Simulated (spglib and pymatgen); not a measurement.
Film: Ba2PrNbO6, R-3, hexagonal axes (No. 148), a = b = 6.1878 Å, c = 14.9560 Å, α = β = 90.00°, γ = 120.00°.

Substrate: TiO2, P4₂/mnm (No. 136), a = b = 4.5998 Å, c = 2.9592 Å, α = β = γ = 90.00°; face (110).

Task: How well do low-index faces of Ba2PrNbO6 match TiO2 (110)? Give a small common cell within about 3 % in length and 1 % in angle.

Result: This is not unique; one that fits is lattice matching after Zur and McGill, cells up to 250 Å², about 3 % in length and 1 % in angle, strain as put on the film; geometry alone, chemistry at the interface ignored.

| film face | film meshes | substrate meshes | area (Å²) | side 1 (Å) | side 2 (Å) | angle (°) | strain 1 (%) | strain 2 (%) |
|---|---|---|---|---|---|---|---|---|
| (001) | none | – | – | – | – | – | – | – |
| (100) | none | – | – | – | – | – | – | – |
| (110) | none | – | – | – | – | – | – | – |
| (012) | 6 | 12 | 231.0 | 8.88 | 26.02 | 90.0 | +1.9 | -0.4 |

TiO2: Structure: Materials Project mp-2657, relaxed with DFT.

Structure: Materials Project mp-552176, relaxed with DFT. Analysis: spglib and pymatgen, 0.01 Å.
